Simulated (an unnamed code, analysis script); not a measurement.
# FeI2: E(q) by the generalised Bloch theorem, part 2 of 2

Aim: the energy of FeI2 as its moments wind into spirals of wavevector q.

unnamed code; PBE, PAW set soft_2.

So far, integrated |m| (μB): step 2 (two spin channels first) 4.02.

The database entry behind the starting cell has ideal inner coordinates that were not refined, so it need not match the best structure at ambient conditions.

## Step 6: q = (0, 0, 0.5)

Level of this step: unnamed-code DFT, spin spiral by the generalised Bloch theorem, no spin-orbit coupling; PBE, PAW default (unnamed code).

Contents of input.yaml:

```yaml
crystal:
  lattice:
    - [4.04, 0.0, 0.0]
    - [-2.02, 3.4987426313, 0.0]
    - [0.0, 0.0, 6.75]
  atoms:
    - { symbol: Fe, position: [0.0, 0.0, 0.0], spin: 3.47, spin_axis: [1.0, 0.0, 0.0] }
    - { symbol: I, position: [0.3333333333, 0.6666666667, 0.25] }
    - { symbol: I, position: [0.6666666667, 0.3333333333, 0.75] }
kpoints:
  mp_grid: { grid: [12, 12, 8] }
hamiltonian:
  xc: pbe
scf:
  occupations: { method: fermi_dirac, width: 0.05 }
  max_iter: 120
  convergence: { dr2_threshold: 1.0e-08 }
basis:
  ecutwfc: 420.0
magnetization:
  noncollinear: true
  spin_spiral: { q: [0.0, 0.0, 0.5] }
checkpoint:
  read: start
```

Run with:

```sh
> dft run input.yaml --threads 1 --pin off --max-ram 2048MiB --backend cpu --events-out ev --progress --plain --runs-dir out
```

Numbers of over 12 decimals in the logs are rounded to 6 here.

Output:

```text
[...]
Crystal: 3 atoms, lattice volume = 95.411 Å³
Basis set: ecut = 420 eV, 1883 PW (Γ)
Bands: 60, of which v1, the nominal top of the filled ones, is band 50 counted from 1 (49 counted from 0)
Symmetry: 6 space group operations
k-points: 131 of 1152
[...]
site 0: m = (+3.4606, -0.0000, +0.0000) μB, |m| = 3.4606 μB  (R = 1.19 Å)
  site 1: m = (+0.1046, -0.1046, +0.0000) μB, |m| = 0.1480 μB  (R = 1.19 Å)
  site 2: m = (+0.1046, +0.1046, +0.0000) μB, |m| = 0.1480 μB  (R = 1.19 Å)
Free energy (F): -19506.519848 eV
[...]
Internal energy: -19506.493013 eV  (E = F + TS)
E sigma→0 (E₀):  -19506.506430 eV
Entropy (-TS):   -0.026835 eV (-8.945 meV/atom)
Fermi energy:    7.651976 eV
[...]
[key lines of the parts left out:]
SCF converged after 8 iterations
Magnetization: |M| = 3.7191 μB,  M = (+3.7191, -0.0000, +0.0000) μB
```

It took 3.1 min on 1 thread of Arm Neoverse V2, shared host; peak memory 1.3 GiB.

The energy of the cell lies 12.5 meV below that at q = 0, and the largest moment is 3.46 μB against 3.47 μB.

## Step 7: q = (0.333, 0, 0)

input.yaml: that of step 6 with these lines changed.

```diff
@@ -21,3 +21,3 @@
   noncollinear: true
-  spin_spiral: { q: [0.0, 0.0, 0.5] }
+  spin_spiral: { q: [0.33333333, 0.0, 0.0] }
 checkpoint:
```

Output:

```text
[...]
Crystal: 3 atoms, lattice volume = 95.411 Å³
Basis set: ecut = 420 eV, 1883 PW (Γ)
Bands: 60, of which v1, the nominal top of the filled ones, is band 50 counted from 1 (49 counted from 0)
Symmetry: 2 space group operations
k-points: 320 of 1152
[...]
site 0: m = (+3.4303, +0.0000, +0.0000) μB, |m| = 3.4303 μB  (R = 1.19 Å)
  site 1: m = (+0.0755, -0.0117, +0.0000) μB, |m| = 0.0764 μB  (R = 1.19 Å)
  site 2: m = (+0.0755, +0.0117, +0.0000) μB, |m| = 0.0764 μB  (R = 1.19 Å)
Free energy (F): -19506.496953 eV
[...]
Internal energy: -19506.465052 eV  (E = F + TS)
E sigma→0 (E₀):  -19506.481003 eV
Entropy (-TS):   -0.031901 eV (-10.634 meV/atom)
Fermi energy:    7.666431 eV
[...]
[key lines of the parts left out:]
SCF converged after 18 iterations
Magnetization: |M| = 3.5698 μB,  M = (+3.5698, +0.0000, +0.0000) μB
```

It took 16 min on 1 thread; peak memory 1.9 GiB.

The energy of the cell lies 10.4 meV above that at q = 0, and the largest moment is 3.43 μB against 3.47 μB.

## Step 8: q = (0.333, 0.333, 0)

input.yaml: that of step 7 with these lines changed.

```diff
@@ -21,3 +21,3 @@
   noncollinear: true
-  spin_spiral: { q: [0.33333333, 0.0, 0.0] }
+  spin_spiral: { q: [0.33333333, 0.33333333, 0.0] }
 checkpoint:
```

Output:

```text
Warning: checkpoint.read: spin treatment differs: saved collinear, current noncollinear; the saved charge density seeds this run and the saved magnetisation is carried along the axis that this deck's starting moments share; the saved density holds an absolute magnetisation of 4.0e0 μB; saved orbitals and DFT+U occupations are not carried; the saved PAW projector densities are carried along that axis
[...]
SCF iter  24: F=-19506.465465 eV  HF=-19506.465470 eV  |F-HF|=4.50e-6  |Δ(HF+E_count)|=   2.09e-5  Δρ=3.02e-4  dr2=2.99e-5  dr2_m=1.71e-5  ethr=3.13e-9  |M|=3.20e0 ∫|m|=3.68e0 μB  |m|>n=0.0e0 m-floor=0.0e0 τ_xc=1.5e-2 mc-row=0.0e0  β_m=0.55  ⟨swp⟩=4.0  Hψ=70204  notcnv=0  defer=538
SCF iter  25: F=-19506.465472 eV  HF=-19506.465469 eV  |F-HF|=3.41e-6  |Δ(HF+E_count)|=   9.73e-7  Δρ=2.94e-4  dr2=2.09e-5  dr2_m=1.71e-5  ethr=3.13e-9  |M|=3.20e0 ∫|m|=3.69e0 μB  |m|>n=0.0e0 m-floor=0.0e0 τ_xc=1.5e-2 mc-row=0.0e0  β_m=0.58  ⟨swp⟩=3.9  Hψ=54620  notcnv=0  defer=537
```

It took 28 min on 1 thread; peak memory 2 GiB.

The run was cut off at the time left to it in the session, and no result is taken from it.

## Step 9: q = (0.5, 0.167, 0)

input.yaml: that of step 8 with these lines changed.

```diff
@@ -21,3 +21,3 @@
   noncollinear: true
-  spin_spiral: { q: [0.33333333, 0.33333333, 0.0] }
+  spin_spiral: { q: [0.5, 0.16666667, 0.0] }
 checkpoint:
```

Run with:

```sh
> dft run input.yaml --threads 2 --pin off --max-ram 4096MiB --backend cpu --events-out ev --progress --plain --runs-dir out
```

Output:

```text
[...]
Crystal: 3 atoms, lattice volume = 95.411 Å³
Basis set: ecut = 420 eV, 1883 PW (Γ)
Bands: 60, of which v1, the nominal top of the filled ones, is band 50 counted from 1 (49 counted from 0)
Symmetry: 1 space group operations
k-points: 580 of 1152
[...]
site 0: m = (+3.4252, -0.0000, +0.0000) μB, |m| = 3.4252 μB  (R = 1.19 Å)
  site 1: m = (-0.0067, -0.0422, +0.0000) μB, |m| = 0.0428 μB  (R = 1.19 Å)
  site 2: m = (-0.0067, +0.0422, +0.0000) μB, |m| = 0.0428 μB  (R = 1.19 Å)
Free energy (F): -19506.484440 eV
[...]
Internal energy: -19506.450437 eV  (E = F + TS)
E sigma→0 (E₀):  -19506.467439 eV
Entropy (-TS):   -0.034003 eV (-11.334 meV/atom)
Fermi energy:    7.679991 eV
[...]
[key lines of the parts left out:]
SCF converged after 23 iterations
Magnetization: |M| = 3.1747 μB,  M = (+3.1747, -0.0000, +0.0000) μB
```

Run time: 20 min. Hardware: 2 threads; peak memory 4 GiB.

The energy of the cell lies 22.9 meV above that at q = 0, and the largest moment is 3.43 μB against 3.47 μB.

The other 3 runs of this kind were made alike; their results stand in the table below.

## Step 10: Another try

A test of how the program answers to a changed input.

input.yaml: that of step 9 with these lines changed.

```diff
@@ -15,3 +15,3 @@
   occupations: { method: fermi_dirac, width: 0.05 }
-  max_iter: 120
+  max_iter: 50
   convergence: { dr2_threshold: 1.0e-08 }
@@ -22,3 +22,2 @@
   spin_spiral: { q: [0.5, 0.16666667, 0.0] }
-checkpoint:
-  read: start
+  spin_polarized: true
```

Run with:

```sh
> dft run input.yaml --threads 4 --pin off --max-ram 8192MiB --backend cpu --events-out ev --progress --plain --runs-dir out
```

Output:

```text
Error: inconsistent input (magnetization.noncollinear, magnetization.spin_polarized): are mutually exclusive — non-collinear runs carry the full vector magnetisation; drop spin_polarized
```

Run time: 0.02 s. Hardware: 4 threads; peak memory 0.035 GiB.

The run ended with an error.

The program's message: “Error: inconsistent input (magnetization.noncollinear, magnetization.spin_polarized): are mutually exclusive — non-collinear runs carry the full vector magnetisation; drop spin_polarized”

The change that led to it: magnetization.

## Step 11: Side runs that gave no result

| changed | outcome |
| --- | --- |
| none (memory cap of the command) | refused or stopped by the program |
| accuracy; scf.convergence.dr2_threshold | cut off at the time limit |

## Step 12: Analysis

| q (reciprocal lattice) | path length (1/Å) | E(q) − E(0) (meV a magnetic atom) | \|m\| Fe no. 1 (μB) |
| --- | --- | --- | --- |
| (0, 0, 0) | 0.000 | 0.00 | 3.47 |
| (0.167, 0, 0) | 0.299 | 1.75 | 3.45 |
| (0.333, 0, 0) | 0.599 | 10.42 | 3.43 |
| (0.5, 0, 0) | 0.898 | 16.38 | 3.43 |
| (0.5, 0.167, 0) | 1.197 | 22.93 | 3.43 |
| (0.167, 0.167, 0) | 2.015 | 12.36 | 3.43 |
| (0, 0, 0) | 2.533 | 0.00 | 3.47 |
| (0, 0, 0.25) | 2.766 | -6.43 | 3.47 |
| (0, 0, 0.5) | 2.999 | -12.48 | 3.46 |

## Step 13: Results

```
lowest point with a result  : q = (0, 0, 0.5), -12.5 meV a magnetic atom from q = 0
highest point with a result : 22.9 meV a magnetic atom
```

**Reading.** The state at q = (0, 0, 0.5) lies 12.5 meV a magnetic atom below the ferromagnetic start, so that start is not the lowest state; a flat spiral with q made of halves, on one magnetic atom a cell, is a collinear order of a doubled cell. The moments change by at most 2 % from their size at q = 0, so they are nearly rigid. No spin model is given, since a fit of a few shells misses single points by over 4 % of their range. Points of the path without a result: 1. They can lie above or below those tabled. The 9 spiral runs took 2 h of wall time, added up. Without a U, semilocal functionals delocalise the d or f electrons of such compounds, which shrinks moments, overestimates superexchange, narrows or closes the gap and can change the order. Energies are free energies at a smearing of 0.05 eV, and with partly filled levels differences shift, at times strongly, as the smearing goes to zero.

[Logs and program files are shortened in this print: banners, set-up blocks, solver, clock and traceback lines can be left out without a mark of their own.]

[Logs are printed without paths, hosts, clocks, repeated set-up lines and the standing remarks that a program may print on its own settings, such as how far it seeks lower states.]

[Hosts, paths, dates, database ids (printed as entryN), source tags and the programs' standing remarks are cut or masked in the printed files.]
